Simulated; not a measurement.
Consider RbCuBr3 (cubic perovskite) (Pm-3m).

The structure was built from a prototype and need not be the compound's stable phase.

```cif
data_structure
_symmetry_space_group_name_H-M 'P 1'
_symmetry_Int_Tables_number 1
_cell_length_a 4.9985
_cell_length_b 4.9985
_cell_length_c 4.9985
_cell_angle_alpha 90.000
_cell_angle_beta 90.000
_cell_angle_gamma 90.000
_cell_volume 124.89
loop_
_atom_site_label
_atom_site_type_symbol
_atom_site_fract_x
_atom_site_fract_y
_atom_site_fract_z
_atom_site_occupancy
Rb1 Rb 0.00000 0.00000 0.00000 1
Cu2 Cu 0.50000 0.50000 0.50000 1
Br3 Br 0.50000 0.50000 0.00000 1
Br4 Br 0.50000 0.00000 0.50000 1
Br5 Br 0.00000 0.50000 0.50000 1
```

The structure was relaxed with LDA. The structure type comes from a generator and need not be one that this composition takes. The structure was generated from a model, not taken from a measurement. The runs that relaxed it are not among those shown. The program's search for lower electronic states was switched off, so nothing shows that the state found is the lowest. PAW set soft_2, made with PBE.

A constrained-RPA run (non-magnetic LDA; Cu d + anion p, bands v14 to v1, 4×4×4 mesh, medium accuracy) builds 14 functions on bands 7.4 eV wide, with 27.0 electrons in the window. The bare on-site interaction is 27.1 eV and the bare J 0.94 eV.

Question: Estimate U, U′ and J.

On the Cu d shell, U = 8.07 eV (30 % of the bare value), U′ = 6.52 eV, J = 0.78 eV.

The parent state is non-magnetic and the interaction static (zero frequency); U depends on the window and the orbitals, so it belongs to this model alone. A window that holds the anion p bands defines a model with explicit ligands; its U belongs to that model and is not the U of DFT+U.

Measured cost: 6.3 min on 4 threads of Intel Xeon Platinum 8259CL at 2.50GHz (Skylake/Cascade Lake), shared host (SCF and constrained RPA, LDA, RbCuBr3, 5 atoms, k-mesh 6×6×6, cutoff 420 eV, screening k-mesh 4×4×4).

[Paths, hosts, dates, memory and timing lines, banners, echoed tables and standing remarks are left out of the program output.]

[Logs are printed without paths, hosts, clocks, repeated set-up lines and the standing remarks that a program may print on its own settings, such as how far it seeks lower states.]

[Runs of the session that timed out or met a known fault of the program may be left out.]

[Hosts, paths, dates, database ids (printed as entryN), source tags and the programs' standing remarks are cut or masked in the printed files.]
